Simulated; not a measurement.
Below: the J_ij of MnO (Manganosite), space group Fm-3m.

Computed with an electronic-structure code: PBE with U = 6.4 eV on Mn d; plane-wave spin-polarised DFT, collinear, default PAW files, exchange couplings from one run's states. Run with cutoff 420 eV, 10×10×5 k-mesh, Fermi-Dirac occupations, smearing width 0.02 eV, search for lower states off, 14×14×7 mesh for the sums, bands up to c42, rigid moments, starting moments 4.2 -4.2 0 0 μB. Functional: PBE with U = 6.4 eV on Mn d. The state is antiferromagnetic and need not be the lowest. Couplings at rigid moments, which can miss size and sign. The cell is a database entry; whether it is the phase that this substance takes at low temperature was not checked, so the results belong to this structure alone. Left out of this account: 5 Monte Carlo runs that failed a check (kept pairs that miss the full mean field or do not join the spins in all directions, a cold end out of equilibrium, or a doubtful anisotropy). The program's own search for lower states was off in the run that this rests on.

Table of the J_ij, nearest shells first. Convention: E = -sum over ordered pairs i != j of J_ij e_i.e_j, unit vectors, each pair twice; J > 0 favours parallel moments.

```tsv
from	to	distance (Å)	count	J_ij (meV)
Mn1	Mn	3.14	6	-2.92
Mn2	Mn	3.14	6	-2.70
Mn1	Mn	4.45	6	-1.99
Mn1	Mn	5.45	12	-0.0172
Mn1	Mn	5.45	6	-0.0163
Mn1	Mn	5.45	6	-0.0146
Mn1	Mn	6.29	6	-0.0990
Mn1	Mn	6.29	6	-0.0953
Mn1	Mn	7.03	12	-0.0291
Mn1	Mn	7.03	12	-0.0272
Mn1	Mn	7.70	2	-0.00649
Mn1	Mn	7.70	6	-0.00533
Mn1	Mn	8.32	48	-9.3e-4
Mn1	Mn	8.89	6	-0.00151
Mn1	Mn	9.43	36	-0.00145
```

In doubt: couplings from runs with rigid moments are approximate, which bears on exchange couplings and what follows from them.

**Question.** Read off the main features.

Overlap falls with distance, and the strongest term is that of the nearest shell. The strongest coupling is negative, which favours opposed moments, and the two atoms that it joins are opposed in this run. The largest J_ij, -2.92 meV, joins Mn and Mn at 3.14 Å; values above a tenth of it reach out to 4.45 Å.

Measured cost of this study's runs, whether or not they are used above (MnO, cutoff 420 eV), all on 2 threads of Arm Neoverse V2, shared host:

| run | level | atoms | k-mesh | runs | wall time |
| --- | --- | --- | --- | --- | --- |
| SCF | PBE+U, spin-polarised | 2 | 10×10×10 | 1 | 1.3 s |
| SCF | PBE+U, spin-polarised | 4 | 10×5×10 | 1 | 2.4 s |
| SCF | PBE+U, spin-polarised | 4 | 10×10×5 | 1 | 4.3 s |
| SCF, exchange couplings and bands, from a saved state | PBE+U, spin-polarised | 4 | 10×10×5 | 7 | 43 s to 24 min each |
| SCF, exchange couplings and bands, from a saved state | PBE+U, spin-polarised | 4 | 10×5×10 | 1 | 40 s |
| SCF, exchange couplings and bands, from a saved state | PBE, spin-polarised | 4 | 10×10×5 | 1 | 46 s |
| SCF, exchange couplings and bands, from a saved state | PBE+U+D3(BJ), spin-polarised | 4 | 10×10×5 | 1 | 46 s |
| SCF, exchange couplings and bands, from a saved state | RPBE+U, spin-polarised | 4 | 10×10×5 | 1 | 47 s |

Each time is that of one step. Some steps read the files of earlier runs, which need not all be listed here.

[Logs and program files are shortened in this print: banners, set-up blocks, solver, clock and traceback lines can be left out without a mark of their own.]

[Logs are printed without paths, hosts, clocks, repeated set-up lines and the standing remarks that a program may print on its own settings, such as how far it seeks lower states.]

[Hosts, paths, dates, database ids (printed as entryN), source tags and the programs' standing remarks are cut or masked in the printed files.]

[Where a cell is said to come from a database of computed structures, the database is the Materials Project.]
